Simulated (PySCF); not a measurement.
Gas-phase reaction: 2 H2BNH2 → B2H6 + 2 NH

Energies from PySCF (xtb for GFN2), thermal terms from the rigid-rotor harmonic-oscillator model, ideal gas at 1 bar. † marks an energy on the PBE0/def2-TZVP geometry and frequencies; other levels use their own. Open shells (unrestricted): NH (multiplicity 3); the rest are closed-shell singlets. GFN2 has no spin-polarisation term. H2BNH2: computed as isolated molecules; such fragments, hydroxides, amides, oligomers or adducts are transient or little studied in the gas.

BLYP/def2-TZVP† gives ΔH°(298 K) = 921 kJ.

Question: What do GFN2-xTB, ωB97X-V/def2-TZVP†, HF/def2-TZVP† give?

Answer: GFN2-xTB: 1321 kJ; ωB97X-V/def2-TZVP†: 918 kJ; HF/def2-TZVP†: 629 kJ. For scale, ΔH°(298 K) is 921 kJ at this level, 925 kJ at ωB97M-V/def2-TZVP†, and runs from 609 to 1321 kJ over the 20 levels computed.
